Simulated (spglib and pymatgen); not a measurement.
```cif
data_Ba4Br2Cl2Cu6O8
_chemical_formula_sum 'Ba4 Cu6 Br2 Cl2 O8'
_space_group_name_H-M_alt 'I-4m2'
_space_group_IT_number 119
_space_group_name_Hall 'I -4 -2'
_cell_length_a 5.56482
_cell_length_b 5.56482
_cell_length_c 14.80355
_cell_angle_alpha 90.000
_cell_angle_beta 90.000
_cell_angle_gamma 90.000
loop_
_atom_site_label
_atom_site_type_symbol
_atom_site_symmetry_multiplicity
_atom_site_Wyckoff_symbol
_atom_site_fract_x
_atom_site_fract_y
_atom_site_fract_z
_atom_site_occupancy
Ba1 Ba 4 e 0.00000 0.00000 0.36574 1
Cu1 Cu 4 f 0.00000 0.50000 0.00013 1
Cu2 Cu 2 a 0.00000 0.00000 0.00000 1
Br1 Br 2 c 0.00000 0.50000 0.25000 1
Cl1 Cl 2 d 0.50000 0.00000 0.25000 1
O1 O 8 g 0.24298 0.24298 0.00000 1
```

**Question.** Do the factor-group analysis of the Γ-point phonons.

**Answer.** Point group -42m, 11 atoms in the primitive cell, 33 modes. Γ = 3A1 + 2A2 + B1 + 7B2 + 10E. Acoustic: B2 + E. IR active: 6B2 + 9E. Raman active: 3A1 + B1 + 6B2 + 9E. Silent: 2A2. (Labels as in phonopy's character tables, standard setting.)

The structure is the DFT-relaxed one (GGA, GGA+U or r2SCAN) of Materials Project entry mp-1228431. Worked out with spglib and pymatgen to 0.01 Å.
